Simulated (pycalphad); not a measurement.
Source of the numbers: pycalphad with the COST 507 light-alloy database (1999); pressure 1 atm. The database dates from 1999; later assessments differ in places, in temperatures and in the compounds included. Phase fractions are per mole of atoms.

**Question.** Give the equilibrium state of W-4.3Al (at.%) at 550 K.

**Answer.** bcc, fraction 0.981, with 2.8 Al at.%; AL4W, fraction 0.019, with 80.0 Al at.%.

Database names, with the compositions (at.%) that they take in these runs: AL4W: Al 80 W 20.
